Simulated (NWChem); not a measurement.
System: CH₅FOSi₂; SMILES F[Si@H]1C[SiH2]O1

```xyz
10

F     -0.0879    -2.0597    -0.6198
Si     0.0050    -0.8530     0.4559
C      1.3655     0.3866     0.0645
Si    -0.1009     1.5524    -0.2473
O     -1.1829     0.2988     0.1685
H     -0.0944    -1.4773     1.7959
H      2.0255     0.6624     0.9008
H      1.9803     0.1331    -0.8125
H     -0.2926     2.0136    -1.6507
H     -0.2151     2.7051     0.6898
```
Atoms are numbered in this order, from 1.

Program: NWChem. Medium grid unless said otherwise, to which SCAN and Minnesota functionals are sensitive. Structure relaxed at the PBE0/def2-SVP level. Hybrids' shares of exact exchange are those that their runs print; pure functionals count as 0. The functionals differ in more than this share.

```csv
row,share of exact exchange,highest occupied level (eV)
PBE/def2-TZVP,0.00,-7.24
r2SCAN/def2-TZVP,0.00,-7.52
B3LYP/def2-TZVP,0.20,-8.29
PW6B95/def2-TZVP,0.28,withheld
Hartree-Fock/def2-TZVP,1.00,-11.48
```

**Question.** Fit a straight line of the last column on the one before it, predict the withheld value, and compare with the run.

**Answer.** 
1. Means of the 4 shown rows: x = 0.300, y = -8.633. Slope Σ(x − x̄)(y − ȳ)/Σ(x − x̄)² = -2.779/0.6800 = -4.087; intercept -7.406.
2. The shown rows scatter about the line by 0.106 (root mean square); the largest residual is +0.17, at PBE/def2-TZVP.
3. At x = 0.28 (PW6B95/def2-TZVP; inside the shown range) the line gives -8.55.
4. The run gives -8.59, -0.04 from the line, 0.4 times the scatter.
